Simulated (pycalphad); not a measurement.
All values are pycalphad results on the COST 507 light-alloy database (1999) (1 atm), not direct measurements. These are 1990s assessments: newer ones move some temperatures and phases.

Molar enthalpy of Sn-86.5Zn (at.%) in equilibrium (SER reference):

```csv
T (K),H (kJ/mol),phases
900,26.47,liquid
850,24.97,liquid
800,23.47,liquid
750,21.97,liquid
700,20.47,liquid
675,19.73,liquid
650,18.08,liquid + hcp (Zn)
600,10.87,hcp (Zn) + liquid
550,8.67,hcp (Zn) + liquid
500,6.86,hcp (Zn) + liquid
450,4.02,hcp (Zn) + bct (Sn)
425,3.34,hcp (Zn) + bct (Sn)
400,2.67,hcp (Zn) + bct (Sn)
350,1.34,hcp (Zn) + bct (Sn)
300,0.05,hcp (Zn) + bct (Sn)
```

Cooling from 675 K to 450 K, across the freezing range, releases 15.7 kJ/mol, or 216 J/g. The slope is 30 J/(mol K) in the liquid and 27 J/(mol K) just below the solidus, where it includes any heat of precipitation. Liquidus 652 K, solidus 472 K. Changes were sought between steps of 25 K, so a narrower field can be missed.
